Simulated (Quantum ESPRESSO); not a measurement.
# Worked example: self-consistent single point of SiO2 (P4_2/mnm, 6 atoms in the cell) in Quantum ESPRESSO

Method: PBE, GBRV 1.5 ultrasoft (PBE) pseudopotentials (plane waves; Quantum ESPRESSO).

This input was run:

```fortran
&CONTROL
   calculation = 'scf'
   prefix = 'SiO2'
   outdir = './tmp'
   pseudo_dir = './'
   tprnfor = .true.
   tstress = .true.
/
&SYSTEM
   ibrav = 0
   nat = 6
   ntyp = 2
   ecutwfc = 40
   ecutrho = 200
   occupations = 'smearing'
   smearing = 'fermi-dirac'
   degauss = 0.0036749
/
&ELECTRONS
   conv_thr = 1e-8
   mixing_beta = 0.4
/
ATOMIC_SPECIES
Si    28.0850  si_pbe_v1.uspp.F.UPF
O     15.9990  o_pbe_v1.2.uspp.F.UPF
ATOMIC_POSITIONS {alat}
Si    0.0000000000    0.0000000000    0.0000000000
Si    0.5000000000    0.5000000000    0.3193779904
O     0.3060000000    0.3060000000    0.0000000000
O     0.8060000000    0.1940000000    0.3193779904
O     0.1940000000    0.8060000000    0.3193779904
O     0.6940000000    0.6940000000    0.0000000000
K_POINTS {automatic}
5 5 8  0 0 0
CELL_PARAMETERS {angstrom}
   4.2222180000     0.0000000000     0.0000000000
   0.0000000000     4.2222180000     0.0000000000
   0.0000000000     0.0000000000     2.6969670000
```

Output, abridged:

```
     Message from routine setup:
     using ibrav=0 with symmetry is DISCOURAGED, use correct ibrav instead
     G-vector sticks info
     --------------------
     sticks:   dense  smooth     PW     G-vecs:    dense   smooth      PW
     Sum        1005     805    249                15515    11057    1939

     bravais-lattice index     =            0
     lattice parameter (alat)  =       7.9788  a.u.
     unit-cell volume          =     324.4543 (a.u.)^3
     number of atoms/cell      =            6
     number of atomic types    =            2
     number of electrons       =        32.00
     number of Kohn-Sham states=           20
     kinetic-energy cutoff     =      40.0000  Ry
     charge density cutoff     =     200.0000  Ry
     scf convergence threshold =      1.0E-08
     mixing beta               =       0.4000
     number of iterations used =            8  plain     mixing
     Exchange-correlation= SLA  PW   PBE  PBE
                           (   1   4   3   4   0   0   0)

     crystal axes: (cart. coord. in units of alat)
               a(1) = (   1.000000   0.000000   0.000000 )
               a(2) = (   0.000000   1.000000   0.000000 )
               a(3) = (   0.000000   0.000000   0.638756 )

     reciprocal axes: (cart. coord. in units 2 pi/alat)
               b(1) = (  1.000000  0.000000  0.000000 )
               b(2) = (  0.000000  1.000000  0.000000 )
               b(3) = (  0.000000  0.000000  1.565543 )

     ./si_pbe_v1.uspp.F.UPF
     Pseudo is Ultrasoft + core correction, Zval =  4.0
     Using radial grid of  899 points,  6 beta functions with:
     Q(r) pseudized with  8 coefficients,  rinner =    0.900   0.900   0.900
                                                       0.900   0.900

     ./o_pbe_v1.2.uspp.F.UPF
     Pseudo is Ultrasoft + core correction, Zval =  6.0
     Using radial grid of  737 points,  5 beta functions with:
     Q(r) pseudized with  8 coefficients,  rinner =    0.900   0.900   0.900
                                                       0.900   0.900

     atomic species   valence    mass     pseudopotential
     Si                4.00    28.08500     Si( 1.00)
     O                 6.00    15.99900     O ( 1.00)

     16 Sym. Ops., with inversion, found ( 8 have fractional translation)

   Cartesian axes

     site n.     atom                  positions (alat units)
         1        Si     tau(   1) = (   0.0000000   0.0000000   0.0000000  )
         2        Si     tau(   2) = (   0.5000000   0.5000000   0.3193780  )
         3        O      tau(   3) = (   0.3060000   0.3060000   0.0000000  )
         4        O      tau(   4) = (   0.8060000   0.1940000   0.3193780  )
         5        O      tau(   5) = (   0.1940000   0.8060000   0.3193780  )
         6        O      tau(   6) = (   0.6940000   0.6940000   0.0000000  )

     number of k points=    30  Fermi-Dirac smearing, width (Ry)=  0.0037
                       cart. coord. in units 2pi/alat
        k(    1) = (   0.0000000   0.0000000   0.0000000), wk =   0.0100000
        k(    2) = (   0.0000000   0.0000000   0.1956929), wk =   0.0200000
        k(    3) = (   0.0000000   0.0000000   0.3913858), wk =   0.0200000
   [... 27 lines left out ...]

     Dense  grid:    15515 G-vectors     FFT dimensions: (  36,  36,  24)

     Smooth grid:    11057 G-vectors     FFT dimensions: (  36,  36,  24)

     Initial potential from superposition of free atoms

     starting charge      31.9987, renormalised to      32.0000

     Self-consistent Calculation

     iteration #  1     ecut=    40.00 Ry     beta= 0.40
     Davidson diagonalization with overlap
     ethr =  1.00E-02,  avg # of iterations =  2.9

     total energy              =    -148.72122897 Ry
     estimated scf accuracy    <       1.14563375 Ry

     iteration #  2     ecut=    40.00 Ry     beta= 0.40
     Davidson diagonalization with overlap
     ethr =  3.58E-03,  avg # of iterations =  2.0

     total energy              =    -148.95036713 Ry
     estimated scf accuracy    <       0.02910572 Ry

     iteration #  3     ecut=    40.00 Ry     beta= 0.40
     Davidson diagonalization with overlap
     ethr =  9.10E-05,  avg # of iterations =  4.7

     total energy              =    -148.95326660 Ry
     estimated scf accuracy    <       0.01233093 Ry

   [... 4 blocks of this kind left out ...]

     iteration #  8     ecut=    40.00 Ry     beta= 0.40
     Davidson diagonalization with overlap
     ethr =  4.71E-09,  avg # of iterations =  2.0

     total energy              =    -148.95460745 Ry
     estimated scf accuracy    <       0.00000017 Ry

     iteration #  9     ecut=    40.00 Ry     beta= 0.40
     Davidson diagonalization with overlap
     ethr =  5.35E-10,  avg # of iterations =  2.1

     End of self-consistent calculation

          k = 0.0000 0.0000 0.0000 (  1391 PWs)   bands (ev):

   -12.1534  -8.6752  -8.6752  -8.4430  -0.6295   3.8131   3.8131   4.0739
     4.7944   5.1143   7.0124   7.0124   7.5820   9.2018   9.2018  10.0610
    15.1636  16.6611  18.3374  18.3374

          k = 0.0000 0.0000 0.1957 (  1383 PWs)   bands (ev):

   -11.9531  -8.5749  -8.5749  -8.4234  -0.5533   3.9825   3.9825   4.2572
     4.2941   4.8220   6.3434   6.3434   6.8553   9.0571   9.0571   9.8812
    15.9021  17.6971  19.2028  19.2028

   [... 28 blocks of this kind left out ...]

     the Fermi energy is    14.0800 ev

!    total energy              =    -148.95460751 Ry
     estimated scf accuracy    <          8.5E-09 Ry
     smearing contrib. (-TS)   =      -0.00000000 Ry
     internal energy E=F+TS    =    -148.95460751 Ry

     The total energy is F=E-TS. E is the sum of the following terms:
     one-electron contribution =     -16.16714301 Ry
     hartree contribution      =      32.51382567 Ry
     xc contribution           =     -38.80786826 Ry
     ewald contribution        =    -126.49342191 Ry

     convergence has been achieved in   9 iterations

     Forces acting on atoms (cartesian axes, Ry/au):

     atom    1 type  1   force =     0.00000000    0.00000000    0.00000000
     atom    2 type  1   force =     0.00000000    0.00000000    0.00000000
     atom    3 type  2   force =     0.00278315    0.00278315   -0.00000000
     atom    4 type  2   force =     0.00278315   -0.00278315    0.00000000
     atom    5 type  2   force =    -0.00278315    0.00278315   -0.00000000
     atom    6 type  2   force =    -0.00278315   -0.00278315    0.00000000

     Total force =     0.007872     Total SCF correction =     0.000077

          total   stress  (Ry/bohr**3)                   (kbar)     P=        7.79
   0.00008577   0.00000000   0.00000000           12.62        0.00        0.00
   0.00000000   0.00008577   0.00000000            0.00       12.62        0.00
   0.00000000   0.00000000  -0.00001258            0.00        0.00       -1.85

   JOB DONE.
```

The run converged in 9 iterations.

The starting cell has typed, rounded lattice constants, without a prior relaxation at this level. Its lattice was rescaled by a random factor within 2.5 % of one.
